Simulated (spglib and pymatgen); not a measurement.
## EuSnHg structure problem

An unreduced description of a crystal follows.

```xyz
6
Lattice="4.9277 0.0000 7.9310 7.3915 -4.2675 0.0000 -7.3915 4.2675 -7.9310" Properties=species:S:1:pos:R:3 pbc="T T T"
Eu     8.5497    -2.1952     5.7596
Eu     1.1582     2.0723     1.7941
Hg     6.0858    -0.7727     4.2178
Hg     3.6220     0.6498     0.2524
Sn     3.6220     0.6498     3.4980
Sn     6.0858    -0.7727     7.4634
```

Task: What is the symmetry of this crystal? Give space group, standard cell and sites.

Result: Hexagonal, point group 6mm, Pearson symbol hP6; the primitive cell holds 6 atoms. Sites, in one of the equivalent choices of origin:

Space group P6₃mc (No. 186); a = 4.928 Å, b = 4.928 Å, c = 7.931 Å, α = 90.00°, β = 90.00°, γ = 120.00°

| atom | site | symmetry | x | y | z |
|---|---|---|---|---|---|
| Eu | 2a | 3m. | 0.0000 | 0.0000 | 0.2499 |
| Sn | 2b | 3m. | 0.3333 | 0.6667 | 0.4647 |
| Hg | 2b | 3m. | 0.3333 | 0.6667 | 0.0555 |

The structure is the DFT-relaxed one (GGA, GGA+U or r2SCAN) of Materials Project entry mp-1018701. By spglib and pymatgen, symprec 0.01 Å.
